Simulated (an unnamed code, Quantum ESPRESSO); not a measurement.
# Nb(100) under a row of overlayers, part 4 of 7

Which overlayers raise and which lower the work function of Nb(100), and does electronegativity predict it?

Quantum ESPRESSO 7.5; plane-wave DFT, LDA, GBRV ultrasoft pseudopotentials; geometry by the unnamed code with PAW datasets.

So far. Step 4 (Projections on atomic orbitals, clean face): The atomic orbitals miss 0.1 % of the occupied states; for empty states the projections can miss much more. Step 5 (Geometry from the unnamed code, Si overlayer): The relaxation lowers the energy by 53 meV an atom. Held were the atoms numbered 1, 2 and 3; the forces quoted are those on the free ones.

### Step 6. SCF with pw.x, Si overlayer

Level of this step: plane-wave DFT, LDA, GBRV ultrasoft pseudopotentials (Quantum ESPRESSO 7.5).

Input file Si.esm.in:

```
&control
  prefix = 'Si.esm'
  outdir = './out'
  pseudo_dir = './pseudo'
  calculation = 'scf'
  tprnfor = .true.
/
&system
  ibrav = 0
  nat = 6
  ntyp = 2
  ecutwfc = 40
  ecutrho = 200
  occupations = 'smearing'
  smearing = 'mv'
  degauss = 0.02
  assume_isolated = 'esm'
  esm_bc = 'bc1'
/
&electrons
  conv_thr = 1e-07
  mixing_beta = 0.4
  electron_maxstep = 120
  mixing_mode = 'local-TF'
/
ATOMIC_SPECIES
  Nb  92.9064  nb_lda_v1.uspp.F.UPF
  Si  28.0850  si_lda_v1.uspp.F.UPF
CELL_PARAMETERS angstrom
  3.30000000000000 0.00000000000000 0.00000000000000
  0.00000000000000 3.30000000000000 0.00000000000000
  0.00000000000000 0.00000000000000 25.60000000000000
ATOMIC_POSITIONS crystal
  Nb  0.000000000000 0.000000000000 -0.151002074060
  Nb  0.500000000000 0.500000000000 -0.086548949060
  Nb  0.000000000000 0.000000000000 -0.022095824060
  Nb  0.500000000000 0.500000000000 0.042900172872
  Nb  0.000000000000 0.000000000000 0.108979588429
  Si  0.500000000000 0.500000000000 0.151002074060
K_POINTS automatic
  8 8 1 0 0 0
```

Started as:

```bash
$ OMP_NUM_THREADS=1 mpirun -n 4 pw.x -nk 4 -in Si.esm.in > Si.esm.out
```

The program printed:

```text
[banner, memory and clock lines left out]
Program PWSCF v.7.5 starts

          URL

     Message from routine setup:
     using ibrav=0 with symmetry is DISCOURAGED, use correct ibrav instead

     G-vector sticks info

     bravais-lattice index     =            0
     lattice parameter (alat)  =       6.2361  a.u.
     unit-cell volume          =    1881.3277 (a.u.)^3
     number of atoms/cell      =            6
     number of atomic types    =            2
     number of electrons       =        69.00
     number of Kohn-Sham states=           42
     kinetic-energy cutoff     =      40.0000  Ry
     charge density cutoff     =     200.0000  Ry
     scf convergence threshold =      1.0E-07
     mixing beta               =       0.4000
     number of iterations used =            8  local-TF  mixing
     Exchange-correlation= SLA  PZ   NOGX NOGC
                           (   1   1   0   0   0   0   0)

     Effective Screening Medium Method
     Boundary Conditions: Vacuum-Slab-Vacuum
     total charge in unit cell        =   0.0000
     grid points for fit at edges     =        4

     celldm(1)=   6.236096  celldm(2)=   0.000000  celldm(3)=   0.000000
     celldm(4)=   0.000000  celldm(5)=   0.000000  celldm(6)=   0.000000

     crystal axes: (cart. coord. in units of alat)
               a(1) = (   1.000000   0.000000   0.000000 )
               a(2) = (   0.000000   1.000000   0.000000 )
               a(3) = (   0.000000   0.000000   7.757576 )

     reciprocal axes: (cart. coord. in units 2 pi/alat)
               b(1) = (  1.000000  0.000000  0.000000 )
               b(2) = (  0.000000  1.000000  0.000000 )
               b(3) = (  0.000000  0.000000  0.128906 )

     PseudoPot. # 1 for Nb read from file:
     ./pseudo/nb_lda_v1.uspp.F.UPF
     Pseudo is Ultrasoft + core correction, Zval = 13.0
     Generated by new atomic code, or converted to UPF format
     Using radial grid of  887 points,  6 beta functions with:
                l(1) =   0
                l(2) =   0
                l(3) =   1
                l(4) =   1
                l(5) =   2
                l(6) =   2
     Q(r) pseudized with  6 coefficients,  rinner =    1.000   1.000   1.000
                                                       1.000   1.000

     PseudoPot. # 2 for Si read from file:
     ./pseudo/si_lda_v1.uspp.F.UPF
     Pseudo is Ultrasoft + core correction, Zval =  4.0
     Generated by new atomic code, or converted to UPF format
     Using radial grid of  899 points,  6 beta functions with:
                l(1) =   0
                l(2) =   0
                l(3) =   1
                l(4) =   1
                l(5) =   2
                l(6) =   2
     Q(r) pseudized with  8 coefficients,  rinner =    0.900   0.900   0.900
                                                       0.900   0.900

     atomic species   valence    mass     pseudopotential
     Nb               13.00    92.90640     Nb( 1.00)
     Si                4.00    28.08500     Si( 1.00)

      8 Sym. Ops. (no inversion) found

   Cartesian axes

     site n.     atom                  positions (alat units)
         1        Nb     tau(   1) = (   0.0000000   0.0000000  -1.1714100  )
         2        Nb     tau(   2) = (   0.5000000   0.5000000  -0.6714100  )
         3        Nb     tau(   3) = (   0.0000000   0.0000000  -0.1714100  )
         4        Nb     tau(   4) = (   0.5000000   0.5000000   0.3328013  )
         5        Nb     tau(   5) = (   0.0000000   0.0000000   0.8454174  )
         6        Si     tau(   6) = (   0.5000000   0.5000000   1.1714100  )

     number of k points=    15  Marzari-Vanderbilt smearing, width (Ry)=  0.0200
                       cart. coord. in units 2pi/alat
        k(    1) = (   0.0000000   0.0000000   0.0000000), wk =   0.0312500
        k(    2) = (   0.0000000   0.1250000   0.0000000), wk =   0.1250000
        k(    3) = (   0.0000000   0.2500000   0.0000000), wk =   0.1250000
        k(    4) = (   0.0000000   0.3750000   0.0000000), wk =   0.1250000
        k(    5) = (   0.0000000  -0.5000000   0.0000000), wk =   0.0625000
        k(    6) = (   0.1250000   0.1250000   0.0000000), wk =   0.1250000
        k(    7) = (   0.1250000   0.2500000   0.0000000), wk =   0.2500000
        k(    8) = (   0.1250000   0.3750000   0.0000000), wk =   0.2500000
        k(    9) = (   0.1250000  -0.5000000   0.0000000), wk =   0.1250000
        k(   10) = (   0.2500000   0.2500000   0.0000000), wk =   0.1250000
        k(   11) = (   0.2500000   0.3750000   0.0000000), wk =   0.2500000
        k(   12) = (   0.2500000  -0.5000000   0.0000000), wk =   0.1250000
        k(   13) = (   0.3750000   0.3750000   0.0000000), wk =   0.1250000
        k(   14) = (   0.3750000  -0.5000000   0.0000000), wk =   0.1250000
        k(   15) = (  -0.5000000  -0.5000000   0.0000000), wk =   0.0312500

     Dense  grid:    89773 G-vectors     FFT dimensions: (  30,  30, 225)

     Smooth grid:    64403 G-vectors     FFT dimensions: (  25,  25, 200)

     Initial potential from superposition of free atoms

     starting charge      68.9886, renormalised to      69.0000

     negative rho (up, down):  5.056E-03 0.000E+00
     Starting wfcs are   69 randomized atomic wfcs

     Self-consistent Calculation

     iteration #  1     ecut=    40.00 Ry     beta= 0.40
     Davidson diagonalization with overlap
     ethr =  1.00E-02,  avg # of iterations =  1.3

     negative rho (up, down):  3.224E-03 0.000E+00

     total energy              =    -599.86622323 Ry
     estimated scf accuracy    <       4.16723770 Ry

     iteration #  2     ecut=    40.00 Ry     beta= 0.40
     Davidson diagonalization with overlap
     ethr =  6.04E-03,  avg # of iterations =  1.0

     negative rho (up, down):  1.207E-03 0.000E+00

     total energy              =    -599.61137925 Ry
     estimated scf accuracy    <       2.03113750 Ry

     iteration #  3     ecut=    40.00 Ry     beta= 0.40
     Davidson diagonalization with overlap
     ethr =  2.94E-03,  avg # of iterations =  1.5

     negative rho (up, down):  1.309E-03 0.000E+00

     total energy              =    -599.82880742 Ry
     estimated scf accuracy    <       2.44151261 Ry

     iteration #  4     ecut=    40.00 Ry     beta= 0.40
     Davidson diagonalization with overlap
     ethr =  2.94E-03,  avg # of iterations =  1.0

     negative rho (up, down):  1.070E-03 0.000E+00

     total energy              =    -599.83598551 Ry
     estimated scf accuracy    <       1.03811351 Ry

[...]
-34.9860 -34.9416 -34.7983 -34.7583 -34.7388 -34.6286 -34.4869 -34.4042
   -34.3607 -34.1510 -34.1148 -34.1144 -13.1988  -9.4144  -8.0927  -7.7791
    -7.6474  -7.1986  -7.0666  -6.9046  -5.8586  -4.7734  -4.6267  -4.5357
    -4.4749  -4.2914  -4.1458  -3.9026  -3.7394  -3.2259  -3.1301  -2.7732
    -2.6964  -1.9555

          k = 0.0000 0.2500 0.0000 (  8055 PWs)   bands (ev):

   -59.2653 -58.5666 -58.5225 -58.4114 -58.3065 -35.5212 -35.4612 -35.2534
   -35.0812 -35.0459 -34.7987 -34.7688 -34.7227 -34.6011 -34.4700 -34.4206
   -34.3866 -34.1896 -34.1508 -34.1098 -12.6141  -8.7022  -7.9109  -7.4480
    -7.3075  -7.1824  -7.1277  -6.3370  -5.4155  -5.3043  -5.0770  -4.8899
    -4.7706  -4.6808  -4.3054  -4.1759  -3.2044  -3.1454  -2.9936  -2.9027
    -2.5164  -2.2766

          k = 0.0000 0.3750 0.0000 (  8080 PWs)   bands (ev):

   -59.2538 -58.5220 -58.4993 -58.4140 -58.3493 -35.5663 -35.5569 -35.2196
   -35.1838 -35.1252 -34.8774 -34.7825 -34.6165 -34.5596 -34.4772 -34.4215
   -34.4051 -34.3005 -34.1482 -34.1049 -11.8418  -8.4525  -7.9276  -7.7729
    -7.2996  -6.8727  -6.4322  -5.9762  -5.5723  -5.5318  -5.1820  -4.9723
    -4.5747  -4.4994  -4.2876  -3.9890  -3.6427  -3.3079  -2.7524  -2.7414
    -2.5256  -2.3235

          k = 0.0000-0.5000 0.0000 (  8084 PWs)   bands (ev):

   -59.2490 -58.5028 -58.4831 -58.3984 -58.3911 -35.6016 -35.5801 -35.2302
   -35.2055 -35.1460 -34.9192 -34.7950 -34.5588 -34.5103 -34.4542 -34.4281
   -34.4135 -34.4002 -34.1454 -34.1057 -11.3793  -8.9526  -7.8614  -7.6650
    -7.2805  -6.7297  -6.1748  -5.7050  -5.6157  -5.3689  -5.3191  -4.9341
    -4.8633  -4.7057  -4.1241  -3.9607  -3.9357  -2.9194  -2.7489  -2.6245
    -2.4350  -1.9679

          k = 0.1250 0.1250 0.0000 (  8061 PWs)   bands (ev):

   -59.2723 -58.5908 -58.5336 -58.4083 -58.2870 -35.4933 -35.3431 -35.3369
   -34.9949 -34.9368 -34.8816 -34.7450 -34.7055 -34.6792 -34.4622 -34.4083
   -34.3750 -34.1741 -34.1338 -34.0973 -12.9974  -9.1437  -7.9095  -7.5827
    -7.4239  -6.9865  -6.8766  -6.8477  -5.9803  -5.1328  -5.0515  -4.8497
    -4.6963  -4.6032  -4.1069  -4.0579  -3.7159  -3.3152  -2.9876  -2.6511
    -2.3198  -1.7215

          k = 0.1250 0.2500 0.0000 (  8046 PWs)   bands (ev):

   -59.2616 -58.5566 -58.5170 -58.4108 -58.3121 -35.5133 -35.4515 -35.3100
   -35.0618 -35.0265 -34.8805 -34.7835 -34.6972 -34.6725 -34.4863 -34.4086
   -34.3831 -34.2086 -34.1349 -34.1195 -12.4522  -8.4521  -7.6276  -7.2290
    -7.1138  -6.9178  -6.8823  -6.3011  -5.7988  -5.5758  -5.3618  -5.2439
    -4.9657  -4.8920  -4.5959  -4.1973  -3.7542  -3.2500  -2.9898  -2.4047
    -2.0675  -1.9363

          k = 0.1250 0.3750 0.0000 (  8037 PWs)   bands (ev):

   -59.2508 -58.5165 -58.4948 -58.4112 -58.3505 -35.5506 -35.5464 -35.2751
   -35.1587 -35.1072 -34.9229 -34.8098 -34.6560 -34.6179 -34.4925 -34.4547
   -34.3602 -34.2658 -34.1560 -34.1280 -11.7495  -8.1901  -7.7251  -7.5034
    -7.0937  -6.7003  -6.4498  -6.1214  -5.8071  -5.6073  -5.2668  -5.2284
    -4.9552  -4.5853  -4.2173  -4.1723  -3.8891  -3.3330  -3.2701  -2.4734
    -2.3122  -1.8191

          k = 0.1250-0.5000 0.0000 (  8044 PWs)   bands (ev):

   -59.2463 -58.4997 -58.4801 -58.3954 -58.3881 -35.5882 -35.5645 -35.2553
   -35.2075 -35.1275 -34.9732 -34.8140 -34.6221 -34.5392 -34.5218 -34.4768
   -34.3493 -34.3192 -34.1613 -34.1307 -11.3488  -8.6640  -7.6133  -7.4083
    -7.2173  -6.5955  -6.3214  -5.8677  -5.8128  -5.6209  -5.6187  -5.0307
    -4.7376  -4.4072  -4.1469  -4.0876  -3.7466  -3.3692  -3.3122  -2.5736
    -2.1676  -1.7456

          k = 0.2500 0.2500 0.0000 (  8017 PWs)   bands (ev):

   -59.2525 -58.5307 -58.5023 -58.4090 -58.3287 -35.5094 -35.4481 -35.3979
   -35.0463 -35.0151 -34.9689 -34.8464 -34.7758 -34.6982 -34.5053 -34.4307
   -34.3459 -34.2282 -34.1756 -34.1180 -12.0318  -7.8819  -7.2385  -6.9426
    -6.6672  -6.6201  -6.2494  -6.1385  -6.1005  -5.9086  -5.7707  -5.5953
    -5.4513  -5.1361  -5.0988  -4.1783  -4.1086  -3.6008  -2.7625  -2.5419
    -1.4909  -1.3826

          k = 0.2500 0.3750 0.0000 (  8012 PWs)   bands (ev):

   -59.2434 -58.5032 -58.4835 -58.4034 -58.3549 -35.5381 -35.5234 -35.3718
   -35.1167 -35.0709 -35.0127 -34.8837 -34.7540 -34.6728 -34.5118 -34.4800
   -34.3458 -34.2495 -34.2039 -34.1404 -11.5415  -7.7247  -7.4747  -7.0914
    -6.7733  -6.4889  -6.3063  -6.1433  -5.8709  -5.8007  -5.4527  -5.3970
    -5.1523  -5.0858  -4.8059  -4.2043  -3.8590  -3.6193  -2.9015  -2.5371
    -1.8973  -1.3444

          k = 0.2500-0.5000 0.0000 (  8036 PWs)   bands (ev):

   -59.2397 -58.4923 -58.4729 -58.3883 -58.3809 -35.5717 -35.5409 -35.3502
   -35.1493 -35.1105 -35.0626 -34.8695 -34.7026 -34.5923 -34.5826 -34.5176
   -34.3577 -34.2629 -34.1804 -34.1745 -11.3015  -7.9888  -7.5257  -7.0930
    -6.9241  -6.5543  -6.3328  -6.1962  -5.9450  -5.8269  -5.3305  -5.2551
    -4.8463  -4.7179  -4.4077  -4.0654  -3.8667  -3.1710  -3.1345  -2.3681
    -1.9412  -1.4027

          k = 0.3750 0.3750 0.0000 (  8017 PWs)   bands (ev):

   -59.2361 -58.4902 -58.4711 -58.3920 -58.3637 -35.5548 -35.5546 -35.3955
   -35.1441 -35.1121 -35.0216 -34.8696 -34.8115 -34.6614 -34.5529 -34.4851
   -34.4363 -34.3108 -34.1944 -34.1384 -11.3622  -7.7266  -7.3927  -7.0602
    -7.0325  -6.3592  -6.2192  -5.9756  -5.9042  -5.7280  -5.6876  -5.3886
    -5.2913  -4.6222  -4.4161  -4.3360  -3.2633  -3.0790  -2.6312  -2.3484
    -1.5482  -0.9363

          k = 0.3750-0.5000 0.0000 (  8018 PWs)   bands (ev):

   -59.2330 -58.4849 -58.4657 -58.3812 -58.3736 -35.5848 -35.5696 -35.3835
   -35.1725 -35.1602 -34.9966 -34.8887 -34.7292 -34.6206 -34.5828 -34.5806
   -34.4390 -34.3694 -34.1588 -34.1573 -11.2996  -7.5971  -7.5474  -7.2468
    -7.1213  -6.3315  -6.2778  -6.1162  -5.9652  -5.9258  -5.6332  -5.3118
    -5.0690  -4.3748  -4.0693  -4.0190  -2.9770  -2.5180  -2.3396  -2.2261
    -1.2775  -0.9724

          k =-0.5000-0.5000 0.0000 (  8040 PWs)   bands (ev):

   -59.2303 -58.4818 -58.4627 -58.3782 -58.3706 -35.5993 -35.5993 -35.3765
   -35.1964 -35.1964 -34.9077 -34.9077 -34.6936 -34.6893 -34.5598 -34.5099
   -34.5073 -34.5073 -34.1469 -34.1469 -11.3136  -7.6144  -7.4628  -7.2785
    -7.2785  -6.4039  -6.1475  -6.1475  -6.1443  -5.9133  -5.9133  -5.0120
    -5.0120  -4.7498  -3.5089  -3.5089  -2.2783  -2.1388  -1.7058  -1.7053
    -1.0041  -0.9890

     the Fermi energy is    -4.3180 ev

!    total energy              =    -599.91493505 Ry
     estimated scf accuracy    <       0.00000003 Ry
     smearing contrib. (-TS)   =      -0.00020764 Ry
     internal energy E=F+TS    =    -599.91472740 Ry

     The total energy is F=E-TS. E is the sum of the following terms:
     one-electron contribution =    8438.80516069 Ry
     hartree contribution      =   -4238.06198671 Ry
     xc contribution           =     -95.66960822 Ry
     ewald contribution        =   -4704.98829316 Ry

     convergence has been achieved in  45 iterations

     negative rho (up, down):  5.442E-03 0.000E+00

     Forces acting on atoms (cartesian axes, Ry/au):

     atom    1 type  1   force =     0.00000000    0.00000000    0.06498221
     atom    2 type  1   force =     0.00000000    0.00000000   -0.03151041
     atom    3 type  1   force =     0.00000000    0.00000000   -0.00590307
     atom    4 type  1   force =     0.00000000    0.00000000    0.00088665
     atom    5 type  1   force =     0.00000000    0.00000000   -0.00772252
     atom    6 type  2   force =     0.00000000    0.00000000   -0.02067588

     Total force =     0.075752     Total SCF correction =     0.000829

     XML data file, charge density, pseudopotentials, collected wavefunctions

Note: The following floating-point exceptions are signalling: IEEE_DIVIDE_BY_ZERO IEEE_UNDERFLOW_FLAG
Note: The following floating-point exceptions are signalling: IEEE_DIVIDE_BY_ZERO IEEE_UNDERFLOW_FLAG
Note: The following floating-point exceptions are signalling: IEEE_DIVIDE_BY_ZERO IEEE_UNDERFLOW_FLAG
Note: The following floating-point exceptions are signalling: IEEE_DIVIDE_BY_ZERO IEEE_UNDERFLOW_FLAG
```

Numbers from this step:

- free energy: -8162.2585 eV
- Fermi energy: -4.318 eV
- vacuum line at the lower end of the cell, over the Fermi level: 3.981 eV
- vacuum line at the upper end of the cell, over the Fermi level: 4.655 eV

The potential energy, planar mean oscillates, so the rows of the table below give means over windows of 1.7 Å about each position, cut where the curve ends. Its maxima inside the range that stand out by 2 % of the span (Å: eV): -3.1: -6.38, -1.4: -6.36, 0.2: -6.18, 1.9: -5.54. Its minima: -3.9: -21.4, -2.2: -20.9, -0.6: -21.1, 1.1: -20.8, 2.8: -22.1.

Electrostatic potential energy of an electron; zero at the Fermi level. The potential energy, planar mean by z; means over each step:

| z (Å) | potential energy, planar mean (eV) |
| --- | --- |
| -11.89 | 3.98 |
| -10.19 | 3.98 |
| -8.49 | 3.98 |
| -6.79 | 3.85 |
| -5.09 | -0.807 |
| -3.39 | -13.8 |
| -1.69 | -13.7 |
| 0.01 | -13.6 |
| 1.71 | -13.2 |
| 3.41 | -14.8 |
| 5.11 | 1.94 |
| 6.81 | 4.63 |
| 8.51 | 4.65 |
| 10.21 | 4.65 |
| 11.91 | 4.65 |

The covered face stands at 4.65 eV against 3.86 eV when clean.

Inside the slab this potential holds the local part of the pseudopotentials, which can be repulsive at the nuclei; only its value in the vacuum has a meaning of its own.

(Continued in part 5 of 7.)

[Logs are printed without paths, hosts, clocks, repeated set-up lines and the standing remarks that a program may print on its own settings, such as how far it seeks lower states.]

[Hosts, paths, dates, database ids (printed as entryN), source tags and the programs' standing remarks are cut or masked in the printed files.]

[Maps of the electrostatic potential energy from the unnamed code leave out the sawtooth potential of an applied field or a dipole correction, so their vacuum need not be flat; planar profiles and work functions include it.]
